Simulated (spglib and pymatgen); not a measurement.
Space group Fm-3m (No. 225); a = b = c = 11.512 Å, α = β = γ = 90.00°

```json
[
 {"atom": "Cs", "site": "8c", "symmetry": "-43m", "x": "0.2500", "y": "0.2500", "z": "0.2500"},
 {"atom": "Na", "site": "4b", "symmetry": "m-3m", "x": "0.5000", "y": "0.5000", "z": "0.5000"},
 {"atom": "Y", "site": "4a", "symmetry": "m-3m", "x": "0.0000", "y": "0.0000", "z": "0.0000"},
 {"atom": "Br", "site": "24e", "symmetry": "4m.m", "x": "0.0000", "y": "0.0000", "z": "0.2434"}
]
```

Q: With the formal charges Cs +1, Na +1, Y +3, Br -1, give the electrostatic site potentials and the Ewald energy per formula unit.

A: Ewald energy -67.55 eV per Cs2NaYBr6 (-6517 kJ/mol). Potentials: Cs (8c) -6.74 V, Na (4b) -10.52 V, Y (4a) -20.49 V, Br (24e) 8.27 V (zero of potential: the cell average). This is the point-charge term alone, without repulsion, polarisation or covalency.

The structure is the DFT-relaxed one (GGA, GGA+U or r2SCAN) of Materials Project entry mp-571467. By spglib and pymatgen, symprec 0.01 Å.
